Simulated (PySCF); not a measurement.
Computed IR spectrum (relative IR intensity) of a molecule C3H9Al. Coordinates come from a PBE0-D3(BJ)/def2-SVP optimisation. The values are those of a single conformer. Computed with PBE0-D3(BJ)/def2-SVP run with PySCF 2.14.0. Frequencies are harmonic and unscaled.

```tsv
ν (cm⁻¹)	relative intensity
515	23
531	12
620	57
790	100
909	2.6
957	8.1
1122	2.8
1472	6.3
1909	49
1913	86
2971	7.9
3025	27
3103	17
3131	13
```

### Question
Which molecule gave these data?
A. CC[CH2][AlH2]
B. [CH3][Al]([CH3])[CH3]
C. C[CH](C)[AlH2]
D. C[CH2][AlH][CH3]

### Answer
C, C[CH](C)[AlH2]
